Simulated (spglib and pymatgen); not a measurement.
```cif
data_Li8Mg4
_chemical_formula_sum 'Li8 Mg4'
_space_group_name_H-M_alt 'Cmcm'
_space_group_IT_number 63
_space_group_name_Hall '-C 2c 2'
_cell_length_a 3.08129
_cell_length_b 16.03685
_cell_length_c 5.04704
_cell_angle_alpha 90.000
_cell_angle_beta 90.000
_cell_angle_gamma 90.000
loop_
_atom_site_label
_atom_site_type_symbol
_atom_site_symmetry_multiplicity
_atom_site_Wyckoff_symbol
_atom_site_fract_x
_atom_site_fract_y
_atom_site_fract_z
_atom_site_occupancy
Li1 Li 4 c 0.00000 0.05370 0.75000 1
Li2 Li 4 c 0.00000 0.61156 0.25000 1
Mg1 Mg 4 c 0.00000 0.28072 0.25000 1
```

Task: Do the factor-group analysis of the Γ-point phonons.

Result: Point group mmm, 6 atoms in the primitive cell, 18 modes. Γ = 3Ag + 3B1g + 3B3g + 3B1u + 3B2u + 3B3u. Acoustic: B1u + B2u + B3u. IR active: 2B1u + 2B2u + 2B3u. Raman active: 3Ag + 3B1g + 3B3g. Silent: none. (Labels as in phonopy's character tables, standard setting.)

Task: Can this crystal be polar, piezoelectric or chiral, and how many independent tensor components has it?

Result: 
| Quantity | Value |
|---|---|
| Point group | mmm |
| Centre of inversion | yes |
| Chiral (Sohncke) group | no |
| Spontaneous polarisation | forbidden |
| Dielectric tensor | 3 independent; non-zero ε11, ε22, ε33 |
| Piezoelectric tensor | all zero |
| Elastic tensor | 9 independent; non-zero C11, C12, C13, C22, C23, C33, C44, C55, C66 |

(Cartesian frame: a along x, b in the xy plane; Voigt indices.)

Structure: Materials Project mp-977218, relaxed with DFT. Worked out with spglib and pymatgen to 0.01 Å.
